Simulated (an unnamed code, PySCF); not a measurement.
Wanted: the gas-phase enthalpy of formation of CC(C)O [propan-2-ol] at 298 K. Reaction (SMILES): CC(C)O [propan-2-ol] + 2 C (CH4) -> 2 CC (C2H6) + CO (CH4O); bond separation energy.

Each molecule is optimised on its own at B3LYP-D3(BJ)/def2-TZVP (unnamed code), one conformer each, not searched for the lowest. Correlated levels leave the core frozen unless marked. UHF or UKS for open shells. No spin-orbit coupling. Non-relativistic. CBS(X,Y): correlation extrapolated as X^-3; Hartree-Fock from the larger set. [CCSD(T)-MP2]/basis is that difference in the basis named. Thermal terms are rigid-rotor harmonic-oscillator values from B3LYP-D3(BJ) frequencies (PySCF) at 298.15 K and 1 atm. 1 Eh = 627.5095 kcal/mol. PBE is always shown; the other two functionals were drawn at random. The atomisation route leaves out scalar relativity and anharmonic zero-point terms, the atoms' spin-orbit terms, and in the frozen-core level the core correlation. Atomic data: G2/97 table in ASE.

Tabulated enthalpies of formation of the partners: C (CH4) -17.8 kcal/mol, ATcT 1.112; CC (C2H6) -20.0 kcal/mol, ATcT 1.112; CO (CH4O) -48.0 kcal/mol, ATcT 1.112.

```tsv
level	computed ΔH of the reaction (kcal/mol)	ΔHf by atomisation and measured atoms (kcal/mol)
PBE/def2-TZVPD (unnamed code)	10.7	-77.7
B3LYP-D3(BJ)/def2-TZVPD (unnamed code + dftd3)	11.2	-63.4
wB97X-V/def2-TZVPD (unnamed code)	11.7	-63.1
RI-MP2/CBS(cc-pVTZ,cc-pVQZ)+[CCSD(T)-MP2]/cc-pVTZ (unnamed code)	12.5	-65.5
```

Problem. Derive ΔHf from the reaction at each level, and compare how far the levels part by the two routes.

Solution. 
The partners sum to -52.4 kcal/mol (products minus other reactants), so ΔHf = (-52.4 - ΔH):
- PBE/def2-TZVPD: -63.1; errors +2.1 by the reaction, -12.5 by atomisation
- B3LYP-D3(BJ)/def2-TZVPD: -63.6; errors +1.6 by the reaction, +1.8 by atomisation
- wB97X-V/def2-TZVPD: -64.1; errors +1.1 by the reaction, +2.1 by atomisation
- RI-MP2/CBS(cc-pVTZ,cc-pVQZ)+[CCSD(T)-MP2]/cc-pVTZ: -64.9; errors +0.3 by the reaction, -0.3 by atomisation
All levels span 1.8 kcal/mol by the reaction and 14.6 by atomisation; without PBE they span 1.3 and 2.4. The errors are against the measured -65.2 kcal/mol (ATcT 1.112).
